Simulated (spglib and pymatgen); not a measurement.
## Al5W structure problem

Al₅W: hexagonal, a = 4.8637 Å, b = 4.8637 Å, c = 8.8322 Å, α = 90.00°, β = 90.00°, γ = 120.00°.

Question: Give the spacings of the planes (101) and (130) and the angle between them.

Answer: d(101) = 3.802 Å, d(130) = 1.168 Å, angle between normals 51.3°; both lie in the zone [-3 1 3].

Question: Give the spacings of the planes (311) and (013) and the angle between them.

Answer: d(311) = 1.158 Å, d(013) = 2.413 Å, angle between normals 59.9°; both lie in the zone [2 -9 3].

Question: Give the spacings of the planes (111) and (1 0 -1) and the angle between them.

Answer: d(111) = 2.345 Å, d(1 0 -1) = 3.802 Å, angle between normals 50.3°; both lie in the zone [-1 2 -1].

The structure is the DFT-relaxed one (GGA, GGA+U or r2SCAN) of Materials Project entry mp-30337. Worked out with spglib and pymatgen to 0.01 Å.
